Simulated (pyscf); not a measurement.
Optimised with ωB97X-D3(BJ)/def2-SVP in PySCF.

Task: How much does it cost (ΔH, 298 K, ωB97M-D3(BJ)/def2-TZVP) to split Br–Si(Br)(Br)–Br at its Br–Si bond into Br• + Br–Si•(Br)–Br?

Result: Br–Si to Br• + Br–Si•(Br)–Br: 89.4 kcal/mol. The 7 functionals that were run give +85.9 (B3LYP-D3(BJ)) to +93.8 kcal/mol (ωB97X-D3(BJ)). Left out: the spin-orbit lowering of Br, which is large for Br, Se, Te and I. Elements up to Kr have no core potential and no relativistic terms here.
